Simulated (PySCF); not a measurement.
disilene cation (H4Si2), SMILES [SiH2]=[SiH2] (connectivity only; charge and spin as stated), charge +1, multiplicity 2. Atoms are numbered in the order given.

```xyz
6

Si     0.0000     0.0000    -1.1174
Si     0.0000     0.0000     1.1174
H      0.0000    -1.2766    -1.8534
H      0.0000     1.2766    -1.8534
H      0.0000     1.2766     1.8534
H      0.0000    -1.2766     1.8534
```
Charge +1, spin multiplicity 2.

Geometry: PBE0-D3(BJ)/def2-TZVP. The spin state was assumed, not searched.

The numbers are results of B3LYP/pcH-1 run with PySCF, not measurements.

Unrestricted Kohn–Sham, ⟨S²⟩ = 0.752. Hyperfine tensors hold the contact and dipolar terms, without spin-orbit corrections.

Task: Estimate the hyperfine couplings. (Estimate from the structure and the level; the computed values follow.)

Result: 
```tsv
nucleus	A(iso) (MHz)	A(iso) (G)	dipolar principal values (MHz)
29Si no. 1	-59.1	-21.1	-108.9, 51.9, 57.0
29Si no. 2	-59.1	-21.1	-108.9, 51.9, 57.0
1H no. 3	-29.5	-10.5	-6.8, 0.4, 6.4
1H no. 4	-29.5	-10.5	-6.8, 0.4, 6.4
1H no. 5	-29.5	-10.5	-6.8, 0.4, 6.4
1H no. 6	-29.5	-10.5	-6.8, 0.4, 6.4
```

Task: And the g tensor (effective nuclear charges for spin-orbit coupling, GIAO)? (The exact figures need the calculation; the answer reports its results.)

Result: principal values 2.0011, 2.0023, 2.0068; isotropic 2.0034.
